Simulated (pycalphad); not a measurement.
An equivalent pycalphad script:

```python
from pycalphad import Database, equilibrium, calculate, variables as v
import numpy as np
db = Database('COST507.tdb')
comps = ['AL', 'CU', 'MG', 'VA']
phases = ['ALCU_DELTA', 'ALCU_EPSILON', 'ALCU_ETA', 'ALCU_PRIME', 'ALCU_THETA', 'ALCU_ZETA', 'ALMG_BETA', 'ALMG_EPS', 'ALMG_GAMMA', 'BCC_A2', 'CUMG2', 'FCC_A1', 'GAMMA_D83', 'GAMMA_H', 'HCP_A3', 'LAVES_C15', 'LAVES_C36', 'LIQUID', 'QPHASE', 'SPHASE', 'TAU', 'VPHASE']
eq = equilibrium(db, comps, phases, {v.X('CU'): 0.041, v.X('MG'): 0.884, v.T: np.arange(1650, 349, -50), v.P: 101325, v.N: 1}, output=['HM', 'SM'])
```

All values are pycalphad results on the COST 507 light-alloy database (1999) (1 atm), not direct measurements. No gas phase is included, though pure Mg would boil below 1650 K. These are 1990s assessments: newer ones move some temperatures and phases. Phase fractions are per mole of atoms. Diffusion is slow at the low end, where real alloys seldom reach equilibrium.

Results at three of the temperatures:

```
T = 1250.00 K, P = 101325 Pa, N = 1 mol of atoms
G = -71984 J/mol, H = 35526 J/mol, S = 86.01 J/(mol K)  (SER reference)
chemical potentials (J/mol): Al -89713, Cu -121061, Mg -68203
phase             fraction      x(Al)      x(Cu)      x(Mg)
LIQUID              1.0000     0.0750     0.0410     0.8840
```

```
T = 700.00 K, P = 101325 Pa, N = 1 mol of atoms
G = -30619 J/mol, H = 8892 J/mol, S = 56.44 J/(mol K)  (SER reference)
chemical potentials (J/mol): Al -37586, Cu -70532, Mg -28176
phase             fraction      x(Al)      x(Cu)      x(Mg)
HCP_A3              0.8687     0.0328   1.75e-05     0.9672
LAVES_C36           0.1313     0.3541     0.3121     0.3338
```

```
T = 400.00 K, P = 101325 Pa, N = 1 mol of atoms
G = -16008 J/mol, H = -67 J/mol, S = 39.85 J/(mol K)  (SER reference)
chemical potentials (J/mol): Al -24488, Cu -55195, Mg -13471
phase             fraction      x(Al)      x(Cu)      x(Mg)
HCP_A3              0.8205     0.0016   5.05e-09     0.9984
QPHASE              0.1190     0.4375     0.1875     0.3750
LAVES_C36           0.0605     0.3578     0.3089     0.3333
```

Changes of the phase set, refined by bisection:

```tsv
T (K)	phases above	phases below
853.4	LIQUID	HCP_A3 + LIQUID
791.7	HCP_A3 + LIQUID	HCP_A3 + LAVES_C15 + LIQUID
770.5	HCP_A3 + LAVES_C15 + LIQUID	HCP_A3 + LAVES_C15 + LAVES_C36
764.8	HCP_A3 + LAVES_C15 + LAVES_C36	HCP_A3 + LAVES_C36
622.7	HCP_A3 + LAVES_C36	HCP_A3 + LAVES_C36 + QPHASE
```

Database names, with the compositions (at.%) that they take in these runs: LAVES_C36: Al 35-37 Mg 33 Cu 30-32; QPHASE: Al 44 Mg 38 Cu 19. HCP_A3 is hcp.
